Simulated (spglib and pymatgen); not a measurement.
```cif
data_N4Nd4
_chemical_formula_sum 'Nd4 N4'
_space_group_name_H-M_alt 'Fm-3m'
_space_group_IT_number 225
_space_group_name_Hall '-F 4 2 3'
_cell_length_a 5.15675
_cell_length_b 5.15675
_cell_length_c 5.15675
_cell_angle_alpha 90.000
_cell_angle_beta 90.000
_cell_angle_gamma 90.000
loop_
_atom_site_label
_atom_site_type_symbol
_atom_site_symmetry_multiplicity
_atom_site_Wyckoff_symbol
_atom_site_fract_x
_atom_site_fract_y
_atom_site_fract_z
_atom_site_occupancy
Nd1 Nd 4 b 0.50000 0.50000 0.50000 1
N1 N 4 a 0.00000 0.00000 0.00000 1
```

Q: Compute the powder pattern for neutron radiation (λ = 1.5401 Å).

A: Simulated powder pattern, neutron, λ = 1.5401 Å (kinematic, ideal powder, no thermal factors, coherent scattering alone; the 30 strongest lines at most, above 1 %, up to 2θ = 90°):

```
2θ (°)  d (Å)  I/Imax (%)    hkl
------  -----  ----------  -----
29.98   2.977         1.6  (111)
34.75   2.578          95  (200)
49.97   1.823         100  (220)
59.37   1.555         1.5  (311)
62.30   1.489          47  (222)
73.36   1.289          28  (400)
83.80   1.153          97  (420)
```

The structure is the DFT-relaxed one (GGA, GGA+U or r2SCAN) of Materials Project entry mp-2599. Worked out with spglib and pymatgen to 0.01 Å.
